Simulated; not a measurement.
# Convergence study of the k-point mesh for SnSe (P4mm, 4 atoms in the cell)

```
SnSe
1.0
    4.29819     0.00000     0.00000
    0.00000     4.29819     0.00000
    0.00000     0.00000    11.02366
Sn Se
2 2
Cartesian
  2.14909   0.00000   4.15334
  0.00000   2.14909   6.92032
  2.14909   0.00000   6.79102
  0.00000   2.14909   4.23265
```

Method of the run: PBEsol, default PAW files made with PBE (plane waves).

Base settings: basis.ecutwfc = 420 eV; kpoints.mp_grid.grid = 6 6 3; hamiltonian.xc = pbesol; hamiltonian.pseudopotentials = {kind: paw} (the program's default PAW files); scf.occupations.method = fermi_dirac; scf.occupations.width = 0.05 eV.

The second cell is the first with its lattice scaled by 0.98.

Only quantities that move along the ladder and can be compared are tabulated.

The count of work is k-points × plane waves × bands × iterations; it is no time. 

The starting cell comes from a database of computed structures (which also holds hypothetical and non-ambient phases and stackings), without a prior relaxation at this level. Its lattice was rescaled by up to half a per cent. One atom was moved a little off its site on purpose. The program's pressure includes its estimate of the finite-basis (Pulay) stress.

```csv
kpoints.mp_grid.grid,free energy less the last step's (meV/atom),energy of the compressed cell less the first (meV/atom),pressure (GPa),largest difference of a force vector from the last step's (eV/Å),gap on the mesh (eV),count of work / last
2 2 1,177.15,1.90,-0.64,1.169,1.640,0.017
3 3 1,-15.23,5.35,-0.57,0.453,1.439,0.017
3 3 2,-14.07,5.63,-0.56,0.451,1.434,0.033
4 4 2,-12.54,0.31,-0.79,0.058,1.611,0.067
5 5 2,3.09,4.59,-0.58,0.015,0.842,0.067
6 6 2,-2.37,3.52,-0.64,0.027,1.450,0.11
6 6 3,-2.37,3.51,-0.64,0.027,1.451,0.11
7 7 3,-0.32,3.35,-0.64,0.013,0.936,0.11
8 8 4,0.02,3.99,-0.62,0.009,0.967,0.25
9 9 4,-0.39,3.56,-0.63,0.002,1.071,0.25
10 10 4,0.12,3.85,-0.62,0.002,0.844,0.35
11 11 5,-0.12,3.75,-0.63,0.003,1.075,0.35
12 12 5,0.01,3.76,-0.62,0.002,0.869,0.47
14 14 6,-0.02,3.76,-0.62,0.000,0.935,0.80
15 15 6,0.01,3.79,-0.62,0.000,0.844,0.80
17 17 7,0.00,3.78,-0.62,0.000,0.853,1.0
```

Coarsest kpoints.mp_grid.grid that holds the forces within 0.005 eV/Å of the last step, with all finer ones: 9 9 4, at 0.25 of the last step's count of work; the step before is off by 0.009 eV/Å.

Coarsest kpoints.mp_grid.grid that holds the free energy within 0.5 meV/atom of the last step, with all finer ones: 7 7 3, at 0.11 of the last step's count of work; the step before is off by 2.4 meV/atom.

The energy difference between the two cells stays within 1 meV/atom of the last step's from 5 5 2 on, the total only from 7 7 3 on: much of the error is common to both cells and cancels.

Two neighbours can agree and both be off: 6 6 2 and 6 6 3 differ by 0.00 meV/atom in the free energy, yet lie about 2.4 meV/atom from the last step.

The gap on the mesh jumps up and down from mesh to mesh; it is no smooth measure of convergence.

Keys are those of the program.
